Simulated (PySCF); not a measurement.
Gas-phase reaction: O + Cl₂ + 2 AlHCl₂ = AlCl₃.H₂O + AlCl₃

Energies from PySCF (xtb for GFN2), thermal terms from the rigid-rotor harmonic-oscillator model, ideal gas at 1 bar. † marks an energy on the PBE0/def2-TZVP geometry and frequencies; other levels use their own. Open shells (unrestricted): O (multiplicity 3); the rest are closed-shell singlets. GFN2 has no spin-polarisation term. Spin-orbit splitting is ignored; it lowers the true energy and changes the entropy of O. Adducts (AlCl₃.H₂O) have no counterpoise correction, and HF, PBE, BLYP, B3LYP and PBE0 lack dispersion. AlHCl₂, AlCl₃.H₂O: computed as isolated molecules; such fragments, hydroxides, amides, oligomers or adducts are transient or little studied in the gas.

PBE/def2-TZVP† gives ΔH°(298 K) = -1032 kJ.

Question: What do GFN2-xTB, ωB97X-V/def2-TZVP†, HF/def2-TZVP† give?

Answer: GFN2-xTB: -1175 kJ; ωB97X-V/def2-TZVP†: -1043 kJ; HF/def2-TZVP†: -829 kJ. For scale, ΔH°(298 K) is -1032 kJ at this level, -1048 kJ at ωB97M-V/def2-TZVP†, and runs from -1175 to -823 kJ over the 20 levels computed.
